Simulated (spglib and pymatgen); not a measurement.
```yaml
crystal:
  lattice:
    - [4.76118, 2.74887, 3.97261]
    - [-4.76118, 2.74887, 3.97261]
    - [0.00000, -5.49774, 3.97261]
  atoms:
    - { symbol: Tb, position: [0.00000, 0.00000, 0.00000] }
    - { symbol: Mo, position: [0.57726, 0.44055, 0.76585] }
    - { symbol: Mo, position: [0.42274, 0.55945, 0.23415] }
    - { symbol: Mo, position: [0.76585, 0.57726, 0.44055] }
    - { symbol: Mo, position: [0.23415, 0.42274, 0.55945] }
    - { symbol: Mo, position: [0.44055, 0.76585, 0.57726] }
    - { symbol: Mo, position: [0.55945, 0.23415, 0.42274] }
    - { symbol: Se, position: [0.76284, 0.76284, 0.76284] }
    - { symbol: Se, position: [0.23716, 0.23716, 0.23716] }
    - { symbol: Se, position: [0.62838, 0.87826, 0.24375] }
    - { symbol: Se, position: [0.37162, 0.12174, 0.75625] }
    - { symbol: Se, position: [0.24375, 0.62838, 0.87826] }
    - { symbol: Se, position: [0.75625, 0.37162, 0.12174] }
    - { symbol: Se, position: [0.87826, 0.24375, 0.62838] }
    - { symbol: Se, position: [0.12174, 0.75625, 0.37162] }
```

**Question.** Give the reciprocal lattice vectors (with 2π) and the volume of the Brillouin zone.

**Answer.** rows in 1/Å:
```
 0.6598   0.3810   0.5272
-0.6598   0.3810   0.5272
 0.0000  -0.7619   0.5272
```

Zone volume 0.7951 Å⁻³.

**Question.** Reduce the Γ-centred 7×7×7 Monkhorst–Pack mesh by symmetry and time reversal: how many points are left?

**Answer.** 60 of 343.

**Question.** Give a standard band path and its points in this reciprocal basis.

**Answer.** Several could match; the one computed here: the path of Hinuma et al. (seekpath, lattice type hR1): Γ–T, T–H_2, H_0–L, L–Γ, Γ–S_0, S_2–F, F–Γ.

```csv
point,k1,k2,k3
Γ,0.0000,0.0000,0.0000
T,0.5000,0.5000,0.5000
H_2,0.5141,0.4859,0.5000
H_0,0.5000,-0.4859,0.4859
L,0.5000,0.0000,0.0000
S_0,0.4929,-0.4929,0.0000
S_2,0.5071,0.0000,0.4929
F,0.5000,0.0000,0.5000
```

The structure is the DFT-relaxed one (GGA, GGA+U or r2SCAN) of Materials Project entry mp-1104522. By spglib and pymatgen, symprec 0.01 Å.
